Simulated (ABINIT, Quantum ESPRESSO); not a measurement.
An ABINIT input for a self-consistent single point of Ti2H (P1, 6 atoms in the cell) (DFT, PBEsol, plane waves, norm-conserving pseudopotentials (PseudoDojo nc-sr-04 PBEsol standard)):

```
# Ti2H, PseudoDojo nc-sr-04 PBEsol standard
pp_dirpath "./"
pseudos "Ti.upf, H.upf"
acell 4.2292000000 4.2292000000 4.2292000000 Angstrom
rprim
         1.0000000000    0.0000000000    0.0000000000
         0.0000000000    1.0000000000    0.0000000000
         0.0000000000    0.0000000000    1.0000000000
natom 6
ntypat 2
znucl 22 1
typat 1 1 1 1 2 2
xred
         0.2549980000    0.7484790000    0.2542330000
         0.7477110000    0.7519950000    0.7468420000
         0.7436770000    0.2547890000    0.2519810000
         0.2488900000    0.2513470000    0.7475810000
         0.0019600000    0.0023340000    0.9960330000
         0.5027650000    0.4910550000    0.5033310000
ecut 84 Ry
occopt 3
tsmear 0.00367493
nband 33
kptopt 1
ngkpt 5 5 5
nshiftk 1
shiftk 0 0 0
nstep 80
tolvrs 1.0e-11
prtwf 0
prtden 0
enunit 2
```

Give the Quantum ESPRESSO input for the same structure, mesh, smearing and functional.

One input that does it (others would too):

```fortran
&control
   calculation = 'scf',
   prefix = 'Ti2H',
   outdir = './work',
   pseudo_dir = './',
   tprnfor = .true.,
   tstress = .true.,
/
&system
   ibrav = 0,
   nat = 6,
   ntyp = 2,
   ecutwfc = 85,
   occupations = 'smearing',
   smearing = 'fd',
   degauss = 0.0073499,
/
&electrons
   conv_thr = 1.0d-10,
   mixing_beta = 0.7,
/
ATOMIC_SPECIES
Ti    47.8670  Ti.upf
H      1.0080  H.upf
CELL_PARAMETERS angstrom
   4.22920000     0.00000000     0.00000000
   0.00000000     4.22920000     0.00000000
   0.00000000     0.00000000     4.22920000
ATOMIC_POSITIONS alat
Ti    0.25499800    0.74847900    0.25423300
Ti    0.74771100    0.75199500    0.74684200
Ti    0.74367700    0.25478900    0.25198100
Ti    0.24889000    0.25134700    0.74758100
H     0.00196000    0.00233400   -0.00396700
H     0.50276500    0.49105500    0.50333100
K_POINTS automatic
5 5 5  0 0 0
```

Basis settings and potentials, where a program has them, do not carry over. This input uses DFT, PBEsol, plane waves, PseudoDojo standard norm-conserving (PBESOL) pseudopotentials.

The starting cell comes from a database of computed structures (which also holds hypothetical and non-ambient phases and stackings), without a prior relaxation at this level. Its atoms were displaced at random from the sites of space group no. 224.
